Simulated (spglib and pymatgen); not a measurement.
Space group R-3c, hexagonal axes (No. 167); a = 6.767 Å, b = 6.767 Å, c = 18.256 Å, α = 90.00°, β = 90.00°, γ = 120.00°

| atom | site | symmetry | x | y | z |
|---|---|---|---|---|---|
| Tm | 12c | 3. | 0.0000 | 0.0000 | 0.1504 |
| S | 18e | .2 | 0.3030 | 0.3030 | 0.2500 |

### Question
Generate every atomic position in the conventional cell.

### Answer
30 atoms, in fractional coordinates:

```csv
atom,x,y,z
Tm,0.0000,0.0000,0.1504
Tm,0.0000,0.0000,0.3496
Tm,0.0000,0.0000,0.6504
Tm,0.0000,0.0000,0.8496
Tm,0.3333,0.6667,0.0163
Tm,0.3333,0.6667,0.3171
Tm,0.3333,0.6667,0.5163
Tm,0.3333,0.6667,0.8171
Tm,0.6667,0.3333,0.1829
Tm,0.6667,0.3333,0.4837
Tm,0.6667,0.3333,0.6829
Tm,0.6667,0.3333,0.9837
S,0.0000,0.3030,0.7500
S,0.0000,0.6970,0.2500
S,0.0303,0.3637,0.4167
S,0.0303,0.6667,0.9167
S,0.3030,0.0000,0.7500
S,0.3030,0.3030,0.2500
S,0.3333,0.3637,0.9167
S,0.3333,0.9697,0.4167
S,0.3637,0.0303,0.0833
S,0.3637,0.3333,0.5833
S,0.6363,0.6667,0.4167
S,0.6363,0.9697,0.9167
S,0.6667,0.0303,0.5833
S,0.6667,0.6363,0.0833
S,0.6970,0.0000,0.2500
S,0.6970,0.6970,0.7500
S,0.9697,0.3333,0.0833
S,0.9697,0.6363,0.5833
```

Coordinates from mp-14787 of the Materials Project (computed, not measured). (spglib and pymatgen; tolerance 0.01 Å.)
